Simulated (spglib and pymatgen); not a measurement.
Space group P6₃/mmc (No. 194); a = 3.557 Å, b = 3.557 Å, c = 12.051 Å, α = 90.00°, β = 90.00°, γ = 120.00°

| atom | site | symmetry | x | y | z |
|---|---|---|---|---|---|
| Y | 2a | -3m. | 0.0000 | 0.0000 | 0.0000 |
| Au | 2c | -6m2 | 0.3333 | 0.6667 | 0.2500 |
| O | 4f | 3m. | 0.3333 | 0.6667 | 0.0823 |

Task: Which lines does a powder of this crystal give with neutron radiation (λ = 1.5401 Å)?

Result: Simulated powder pattern, neutron, λ = 1.5401 Å (kinematic, ideal powder, no thermal factors, coherent scattering alone; the 30 strongest lines at most, above 1 %, up to 2θ = 90°):

| 2θ (°) | d (Å) | I/Imax (%) | hkl |
|---|---|---|---|
| 14.68 | 6.026 | 18 | (0002) |
| 28.95 | 3.081 | 1.3 | (1 0 -1 0) |
| 29.62 | 3.013 | 12 | (0004) |
| 29.90 | 2.985 | 97 | (1 0 -1 1) |
| 32.61 | 2.743 | 45 | (1 0 -1 2) |
| 36.72 | 2.445 | 5.8 | (1 0 -1 3) |
| 41.89 | 2.154 | 17 | (1 0 -1 4) |
| 45.09 | 2.009 | 7.5 | (0006) |
| 47.86 | 1.898 | 44 | (1 0 -1 5) |
| 51.31 | 1.779 | 100 | (1 1 -2 0) |
| 53.67 | 1.706 | 9.4 | (1 1 -2 2) |
| 54.47 | 1.683 | 75 | (1 0 -1 6) |
| 60.37 | 1.532 | 21 | (1 1 -2 4) |
| 60.53 | 1.528 | 28 | (2 0 -2 1) |
| 61.48 | 1.506 | 2.8 | (0008) |
| 61.65 | 1.503 | 26 | (1 0 -1 7) |
| 62.13 | 1.492 | 15 | (2 0 -2 2) |
| 64.75 | 1.438 | 2.3 | (2 0 -2 3) |
| 68.32 | 1.371 | 8.0 | (2 0 -2 4) |
| 69.36 | 1.353 | 8.8 | (1 0 -1 8) |
| 70.66 | 1.332 | 22 | (1 1 -2 6) |
| 72.78 | 1.298 | 23 | (2 0 -2 5) |
| 77.67 | 1.228 | 1.8 | (1 0 -1 9) |
| 78.10 | 1.222 | 45 | (2 0 -2 6) |
| 83.28 | 1.159 | 38 | (2 1 -3 1) |
| 84.12 | 1.150 | 11 | (1 1 -2 8) |
| 84.26 | 1.148 | 17 | (2 0 -2 7) |
| 84.69 | 1.143 | 20 | (2 1 -3 2) |
| 86.65 | 1.122 | 11 | (1 0 -1 10) |
| 87.04 | 1.118 | 3.2 | (2 1 -3 3) |

Structure: Materials Project mp-30251, relaxed with DFT. By spglib and pymatgen, symprec 0.01 Å.
